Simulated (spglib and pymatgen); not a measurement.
```cif
data_CaSi4Sr
_chemical_formula_sum 'Sr1 Ca1 Si4'
_space_group_name_H-M_alt 'P-3m1'
_space_group_IT_number 164
_space_group_name_Hall '-P 3 2"'
_cell_length_a 3.93160
_cell_length_b 3.93160
_cell_length_c 10.07017
_cell_angle_alpha 90.000
_cell_angle_beta 90.000
_cell_angle_gamma 120.000
loop_
_atom_site_label
_atom_site_type_symbol
_atom_site_symmetry_multiplicity
_atom_site_Wyckoff_symbol
_atom_site_fract_x
_atom_site_fract_y
_atom_site_fract_z
_atom_site_occupancy
Sr1 Sr 1 b 0.00000 0.00000 0.50000 1
Ca1 Ca 1 a 0.00000 0.00000 0.00000 1
Si1 Si 2 d 0.33333 0.66667 0.28200 1
Si2 Si 2 d 0.66667 0.33333 0.20175 1
```

### Question
Describe the stacking of atomic layers parallel to (110) and the surface mesh of an ideal cut.

### Answer
Surface mesh 6.810 Å × 10.070 Å, angle 90.0°, area 68.58 Å². The stacking repeats (up to a lateral shift) every 1.966 Å. Layers (atoms within 0.1 Å grouped), per mesh:

```json
[
 {"layer": "1", "height (Å)": "0.00", "atoms": "Si4 Ca Sr", "gap to next (Å)": "1.97"}
]
```

Coordinates from mp-1218335 of the Materials Project (computed, not measured). Worked out with spglib and pymatgen to 0.01 Å.
